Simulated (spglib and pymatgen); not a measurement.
SrSi in Immm

Space group Immm (No. 71); a = 4.8189 Å, b = 12.9665 Å, c = 18.0151 Å, α = β = γ = 90.00°

```csv
atom,site,symmetry,x,y,z
Sr,8l,m..,0.0000,0.1657,0.1883
Sr,4g,m2m,0.0000,0.2913,0.0000
Sr,2a,mmm,0.0000,0.0000,0.0000
Sr,4j,mm2,0.0000,0.5000,0.1690
Sr,2c,mmm,0.0000,0.0000,0.5000
Si,8l,m..,0.0000,0.1799,0.3711
Si,8l,m..,0.5000,0.1549,0.0681
Si,4j,mm2,0.5000,0.0000,0.1420
```

Task: Do the factor-group analysis of the Γ-point phonons.

Result: Point group mmm, 20 atoms in the primitive cell, 60 modes. Γ = 9Ag + 4B1g + 5B2g + 9B3g + 3Au + 11B1u + 11B2u + 8B3u. Acoustic: B1u + B2u + B3u. IR active: 10B1u + 10B2u + 7B3u. Raman active: 9Ag + 4B1g + 5B2g + 9B3g. Silent: 3Au. (Labels as in phonopy's character tables, standard setting.)

Structure: Materials Project mp-570777, relaxed with DFT. (spglib and pymatgen; tolerance 0.01 Å.)
